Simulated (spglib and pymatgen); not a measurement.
**La4As3: one structure**

```cif
data_As12La16
_chemical_formula_sum 'La16 As12'
_space_group_name_H-M_alt 'I-43d'
_space_group_IT_number 220
_space_group_name_Hall 'I -4bd 2c 3'
_cell_length_a 9.21617
_cell_length_b 9.21617
_cell_length_c 9.21617
_cell_angle_alpha 90.000
_cell_angle_beta 90.000
_cell_angle_gamma 90.000
loop_
_atom_site_label
_atom_site_type_symbol
_atom_site_symmetry_multiplicity
_atom_site_Wyckoff_symbol
_atom_site_fract_x
_atom_site_fract_y
_atom_site_fract_z
_atom_site_occupancy
La1 La 16 c 0.06746 0.06746 0.06746 1
As1 As 12 a 0.00000 0.25000 0.37500 1
```

Problem. Which lines does a powder of this crystal give with Fe Kα radiation (λ = 1.93735 Å)?

Solution. Simulated powder pattern, Fe Kα, λ = 1.93735 Å (kinematic, ideal powder, no thermal factors, no anomalous dispersion; the 30 strongest lines at most, above 1 %, up to 2θ = 90°):

```
2θ (°)  d (Å)  I/Imax (%)          hkl
------  -----  ----------  -----------
29.84   3.762         8.0        (211)
34.59   3.258          12        (220)
38.83   2.914         100        (310)
46.32   2.463          61        (321)
56.07   2.061         6.1        (420)
59.07   1.965         7.9        (332)
61.98   1.881          17        (422)
64.82   1.807          29  (431)+(510)
70.30   1.683         3.0        (521)
80.77   1.495          22  (532)+(611)
83.33   1.457          12        (620)
85.87   1.422          15        (541)
```

Structure: Materials Project mp-568959, relaxed with DFT. (spglib and pymatgen; tolerance 0.01 Å.)
